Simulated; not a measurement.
Isomer energy: PBE against PBE0 for 6 period-3 main-group species (kcal/mol; each level at its own relaxed geometries; where no basis is named, def2-SVP; DFT functionals carry a dispersion term only where D3 is named).

```tsv
species	quantity	PBE
Si(Me)3(Vi), singlet	CC(C)(C)C=[SiH2] (Cs) above C=C[Si](C)(C)C (Cs)	38.8
Al2(mu-H)2(Me)4, singlet	bonds 1 Al–Al, 2 Al–C, 6 Al–H, 2 C–C, 10 C–H (C1) above bonds 1 Al–Al, 4 Al–C, 4 Al–H, 12 C–H (D2h)	23.8
O4Si4, singlet	three-dimensional, 8 bonds (1 O with 1 neighbour, 3 O with 2 neighbours, 3 Si with 2 neighbours, 1 Si with 3 neighbours) (C1) above three-dimensional, 8 bonds (4 O with 2 neighbours, 4 Si with 2 neighbours) (D2d)	43.2
1,3,5-trisilacyclohexane, singlet	C1C[SiH2][SiH2]C[SiH2]1 (C1) above C1[SiH2]C[SiH2]C[SiH2]1 (C3v)	12.4
Al(Et)3, singlet	CC[C](C)([AlH2])CC (C1) above C[CH2][Al]([CH2]C)[CH2]C (C1)	15.4
Al2(mu-OH)2F4, singlet	bonds 5 Al–F, 3 Al–O, 2 H–O (C1) above bonds 4 Al–F, 4 Al–O, 2 H–O (C2h)	10.0
```

Problem. Predict the sign and size of the difference between PBE and PBE0 for these rows.

Solution. Over these rows PBE lies above PBE0 in 1 and below it in 5. Mean signed difference -1.51 kcal/mol (median -1.16), mean absolute 1.62 kcal/mol. Range: -4.8 (O4Si4, singlet) to +0.3 (Al(Et)3, singlet); nearest: Al2(mu-H)2(Me)4, singlet.

| species | quantity | PBE | PBE0 | PBE − PBE0 |
|---|---|---|---|---|
| Si(Me)3(Vi), singlet | CC(C)(C)C=[SiH2] (Cs) above C=C[Si](C)(C)C (Cs) | 38.8 | 40.8 | -2.1 |
| Al2(mu-H)2(Me)4, singlet | bonds 1 Al–Al, 2 Al–C, 6 Al–H, 2 C–C, 10 C–H (C1) above bonds 1 Al–Al, 4 Al–C, 4 Al–H, 12 C–H (D2h) | 23.8 | 24.0 | -0.2 |
| O4Si4, singlet | three-dimensional, 8 bonds (1 O with 1 neighbour, 3 O with 2 neighbours, 3 Si with 2 neighbours, 1 Si with 3 neighbours) (C1) above three-dimensional, 8 bonds (4 O with 2 neighbours, 4 Si with 2 neighbours) (D2d) | 43.2 | 48.0 | -4.8 |
| 1,3,5-trisilacyclohexane, singlet | C1C[SiH2][SiH2]C[SiH2]1 (C1) above C1[SiH2]C[SiH2]C[SiH2]1 (C3v) | 12.4 | 13.9 | -1.5 |
| Al(Et)3, singlet | CC[C](C)([AlH2])CC (C1) above C[CH2][Al]([CH2]C)[CH2]C (C1) | 15.4 | 15.1 | +0.3 |
| Al2(mu-OH)2F4, singlet | bonds 5 Al–F, 3 Al–O, 2 H–O (C1) above bonds 4 Al–F, 4 Al–O, 2 H–O (C2h) | 10.0 | 10.8 | -0.8 |

Energies are electronic, between relaxed structures, without zero-point terms. PBE0 is itself an approximate functional, so these are differences between two approximations. How the rows were picked: each rests on the lowest structure that PBE0 found for a species, and only if it has the bonds drawn (isomer and cluster sets apart). 9 such values of this class stand on points that pass the checks (modes over 15 cm⁻¹, clear bonding, no singlet with degenerate open orbitals and, where defined, T1 under 0.022 for singlets or 0.03 for open shells and <S²> within 0.1 of the pure value); species with a large T1 in CCSD(T) are not taken. For 7 of them PBE reaches like points (same bonds, angles within 12°, torsions within 30°, angle sums at three-coordinate atoms within 8°) that pass too; the other 2 are left out, so the spread may be understated. These 6, one a species, are a random draw from those not tabulated elsewhere. Differences are taken before rounding.

O4Si4, singlet: The run left the line of its start without a push: numerical noise or an electronic solution of lower symmetry bent it.
O4Si4, singlet, Al(Et)3, singlet: The multiplicity was held at 1; other spin states were not compared, and one may lie lower.
